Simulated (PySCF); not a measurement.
Gas-phase reaction: SnI2 + Br2 = SnBr2 + I2

Energies from PySCF (xtb for GFN2), thermal terms from the rigid-rotor harmonic-oscillator model, ideal gas at 1 bar. † marks an energy on the PBE0/def2-TZVP geometry and frequencies; other levels use their own. MP2 freezes the core. All species are closed-shell singlets. I, Sn: scalar-relativistic def2 core potential, no spin-orbit coupling. Br: all electrons, no relativistic terms. MP2 isn't extrapolated to the basis-set limit; its ΔH°(298 K) is -80.0 kJ in def2-SVP and -77.8 kJ in def2-TZVPP. The harmonic model lacks anharmonicity and excited electronic states, which grow with temperature; levels with a mode under 35 cm⁻¹ are left out. Soft modes under 120 cm⁻¹ make the harmonic entropy rough for SnI2, SnBr2.

ΔH° and ΔS° at 298 K: GFN2-xTB -23 kJ, 0 J/K; MP2/def2-SVP† -80 kJ, -1 J/K; PBE/def2-TZVP† -75 kJ, -1 J/K; ωB97M-V/def2-TZVP† -85 kJ, -1 J/K.

**Question.** With the heat capacities included, give log10 K (1 bar) at 800, 1200, 1400, 1600, 1800 K from GFN2-xTB, MP2/def2-SVP†, PBE/def2-TZVP†, ωB97M-V/def2-TZVP†.

**Answer.** 
```tsv
T (K)	GFN2-xTB	MP2/def2-SVP†	PBE/def2-TZVP†	ωB97M-V/def2-TZVP†
800	1.5	5.2	4.9	5.5
1200	1.0	3.4	3.2	3.7
1400	0.8	2.9	2.8	3.1
1600	0.7	2.6	2.4	2.7
1800	0.6	2.3	2.1	2.4
```
